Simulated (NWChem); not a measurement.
Isomers of C₂H₅NOSi, each optimised at B3LYP/6-31G* with NWChem, gas phase unless a solvent is named. Flexible species stand in one conformer each, which need not be the lowest. Pople sets run with spherical d functions.

A: CC1=N[SiH2]O1
B: C1=NC[SiH2]O1
C: N[Si@@H]1OC=C1
D: C[Si@@H]1N=CO1

Rank them by orbital gap (eV), B3LYP/6-31G*, lowest first.

C (6.21), A (6.92), B (7.11), D (7.21)
